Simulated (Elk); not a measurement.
# Input and output of a self-consistent single point for VPt (P1, 2 atoms in the cell) (Elk)

Level of theory: LDA (PW92), all-electron FP-LAPW, Elk's shipped species files, APW+lo basis with extra local orbitals in Elk.

This input was run:

```
tasks
  0

xctype
  3

rgkmax
  8.0

gmaxvr
  14.0

nxlo
  2

lorbcnd
  .true.

rmtscf
  0.85

lmaxi
  3

stype
  0

swidth
  0.00499791

avec
    5.0763145968    0.0000000000    0.0000000000
    0.0000000000    5.0763145968    0.0000000000
    0.0000000000    0.0000000000    7.3559101182

sppath
  './'

atoms
  2   : nspecies
  'V.in'   : spfname
  1   : natoms; atposl, bfcmt below
  0.4717820000  0.4625640000  0.5083590000    0.0 0.0 0.0
  'Pt.in'   : spfname
  1   : natoms; atposl, bfcmt below
  0.0282180000  0.0374360000  -0.0083590000    0.0 0.0 0.0

ngridk
  8 8 6
```

Output, abridged:

```
│ Elk code version 10.2.4 │

All units are atomic (Hartree, Bohr, etc.)

│ Ground-state run starting from atomic densities │

Lattice vectors :
   5.076314597       0.000000000       0.000000000
   0.000000000       5.076314597       0.000000000
   0.000000000       0.000000000       7.355910118

Unit cell volume      :    189.5542263
Brillouin zone volume :    1.308597641

Muffin-tin inner radius fraction :   0.1000000000E-01

Nuclei treated as point charges

Species :    1 (V)
 parameters loaded from : V.in
 name : vanadium
 nuclear charge    :   -23.00000000
 electronic charge :    23.00000000
 atomic mass :    92860.67375
 muffin-tin radius :    2.040000000
 number of radial points in muffin-tin :    497
 atomic positions (lattice), magnetic fields (Cartesian) :
   1 :   0.00000000  0.00000000  0.00000000    0.00000000  0.00000000  0.00000000

Species :    2 (Pt)
 parameters loaded from : Pt.in
 name : platinum
 nuclear charge    :   -78.00000000
 electronic charge :    78.00000000
 atomic mass :    355605.4398
 muffin-tin radius :    2.380000000
 number of radial points in muffin-tin :    697
 atomic positions (lattice), magnetic fields (Cartesian) :
   1 :   0.55643600  0.57487200  0.48328200    0.00000000  0.00000000  0.00000000

Total number of atoms per unit cell :    2

Spin treatment :
 spin-unpolarised

Number of Bravais lattice symmetries :   16
Number of crystal symmetries         :    1
Crystal has no inversion symmetry
Complex Hermitian eigensolver will be used

k-point grid :      8     8     6
k-point offset :    0.000000000       0.000000000       0.000000000
k-point set is reduced with full crystal symmetry group
Total number of k-points :      384

Muffin-tin radius times maximum |G+k| :    8.000000000
 using average radius
Maximum |G+k| for APW functions       :    3.619909502
Maximum (1/2)|G+k|²                   :    6.551872402
Maximum |G| for potential and density :    14.00000000
 potential will be trimmed for |G| > 2 gkmax
Constant for pseudocharge density :    8
Radial integration step length :    4

G-vector grid sizes :     24    24    35
Number of G-vectors :     8785

Maximum angular momentum used for
 APW functions                      :    8
 outer part of muffin-tin           :    6
 inner part of muffin-tin           :    3

Total nuclear charge    :   -101.0000000
Total core charge       :    58.00000000
Total valence charge    :    43.00000000
Total excess charge     :    0.000000000
Total electronic charge :    101.0000000

Effective Wigner radius, rₛ :   0.7651991806

Number of empty states         :    8
Total number of valence states :   30
Total number of core states    :   58

Conduction state local-orbitals added automatically
Total number of local-orbitals :  178

Exchange-correlation functional :      3     0     0
 Perdew-Wang/Ceperley-Alder, Phys. Rev. B 45, 13244 (1992)
 gradient requirement :    0
 local density approximation (LDA)

Smearing type :    0
 Gaussian
Smearing width :   0.4997910000E-02
Effective electronic temperature (K) :    1578.215154

Mixing type :    3
 Broyden mixing, J. Phys. A: Math. Gen. 17, L317 (1984)

Kohn-Sham potential initialised from atomic data

│ Self-consistent loop started │
│ Loop number : 1 │
 total energy                :     -19345.1156040
│ Loop number : 2 │
 total energy                :     -19349.0615912
RMS change in Kohn-Sham potential (target) :   0.4584714414     (  0.1000000000E-05)
Absolute change in total energy (target)   :    3.945987155     (  0.1000000000E-03)
│ Loop number : 3 │
 total energy                :     -19360.3186114
RMS change in Kohn-Sham potential (target) :   0.3646778519     (  0.1000000000E-05)
Absolute change in total energy (target)   :    12.24351704     (  0.1000000000E-03)
│ Loop number : 4 │
 total energy                :     -19375.4063649
RMS change in Kohn-Sham potential (target) :   0.1901349401     (  0.1000000000E-05)
Absolute change in total energy (target)   :    18.14863274     (  0.1000000000E-03)
│ Loop number : 5 │
 total energy                :     -19381.3898865
RMS change in Kohn-Sham potential (target) :   0.1090442500     (  0.1000000000E-05)
Absolute change in total energy (target)   :    10.52067978     (  0.1000000000E-03)
│ Loop number : 6 │
 total energy                :     -19383.8523632
RMS change in Kohn-Sham potential (target) :   0.5045086119E-01 (  0.1000000000E-05)
Absolute change in total energy (target)   :    5.092646613     (  0.1000000000E-03)
│ Loop number : 7 │
 total energy                :     -19385.0373911
RMS change in Kohn-Sham potential (target) :   0.1028134989E-01 (  0.1000000000E-05)
Absolute change in total energy (target)   :    2.458189615     (  0.1000000000E-03)
│ Loop number : 8 │
 total energy                :     -19384.2783926
RMS change in Kohn-Sham potential (target) :   0.2417440415E-02 (  0.1000000000E-05)
Absolute change in total energy (target)   :   0.1444511395     (  0.1000000000E-03)
│ Loop number : 9 │
 total energy                :     -19384.0304074
RMS change in Kohn-Sham potential (target) :   0.9985760256E-03 (  0.1000000000E-05)
Absolute change in total energy (target)   :   0.2840979781     (  0.1000000000E-03)
│ Loop number : 10 │
 total energy                :     -19383.9030728
RMS change in Kohn-Sham potential (target) :   0.7721177565E-04 (  0.1000000000E-05)
Absolute change in total energy (target)   :   0.1983590885     (  0.1000000000E-03)
│ Loop number : 11 │
 total energy                :     -19383.9035204
RMS change in Kohn-Sham potential (target) :   0.6322667802E-04 (  0.1000000000E-05)
Absolute change in total energy (target)   :   0.4914212293E-01 (  0.1000000000E-03)
│ Loop number : 12 │
 total energy                :     -19383.9020107
RMS change in Kohn-Sham potential (target) :   0.3182530603E-04 (  0.1000000000E-05)
Absolute change in total energy (target)   :   0.1379530230E-01 (  0.1000000000E-03)
│ Loop number : 13 │
 total energy                :     -19383.8999268
RMS change in Kohn-Sham potential (target) :   0.2773760217E-05 (  0.1000000000E-05)
Absolute change in total energy (target)   :   0.5532722364E-02 (  0.1000000000E-03)
│ Loop number : 14 │
 total energy                :     -19383.8997950
RMS change in Kohn-Sham potential (target) :   0.1587048843E-05 (  0.1000000000E-05)
Absolute change in total energy (target)   :   0.1514958010E-02 (  0.1000000000E-03)
│ Loop number : 15 │
 total energy                :     -19383.8998619
RMS change in Kohn-Sham potential (target) :   0.4196572497E-06 (  0.1000000000E-05)
Absolute change in total energy (target)   :   0.3117781816E-03 (  0.1000000000E-03)
│ Loop number : 16 │
 total energy                :     -19383.8998888
RMS change in Kohn-Sham potential (target) :   0.8358358036E-07 (  0.1000000000E-05)
Absolute change in total energy (target)   :   0.5105732271E-04 (  0.1000000000E-03)
Convergence targets achieved

│ Loop number : 17 │

Energies :
 Fermi                       :     0.469704007246
 sum of eigenvalues          :     -11868.2808803
 electron kinetic            :      22048.9012362
 core electron kinetic       :      21139.5583918
 Coulomb                     :     -41042.3571301
 Coulomb potential           :     -33399.0373457
 nuclear-nuclear             :     -1516.30492957
 electron-nuclear            :     -45653.0670552
 Hartree                     :      6127.01485475
 Madelung                    :     -24342.8384572
 xc potential                :     -518.144770812
 exchange                    :     -380.372543510
 correlation                 :     -10.0714570770
 total energy                :     -19383.8998944

Density of states at Fermi energy :    17.15903873
 (states/Hartree/unit cell)

Estimated indirect band gap :   0.2836175462E-02
 from k-point      8 to k-point    348
Estimated direct band gap   :   0.6549040152E-02
 at k-point     23

Charges :
 core                        :    58.00000000
 valence                     :    43.00000000
 interstitial                :    4.036043692
 muffin-tins (core leakage)
  species :    1 (V)
   atom    1                 :    20.76100783     (  0.8218297154E-08)
  species :    2 (Pt)
   atom    1                 :    76.20294848     (  0.1388459475E-02)
 total in muffin-tins        :    96.96395631
 total calculated charge     :    101.0014641
 total charge                :    101.0000000
 error                       :   0.1464078379E-02

│ Self-consistent loop stopped │
```

The run converged in 17 iterations. The count includes the last loop, which Elk runs after its targets are met.

The starting cell comes from a database of computed structures (which also holds hypothetical and non-ambient phases and stackings), without a prior relaxation at this level. Its atoms were displaced at random from the sites of space group no. 123. Spin-orbit coupling is off. Spin polarisation is off. Values depend on the basis (sphere radii, cutoffs, local orbitals), which need not be converged. The log's line on a gap gives a spacing of levels on this mesh, which the program prints for metals too.

Cost on one core of a shared machine: roughly 6 min.
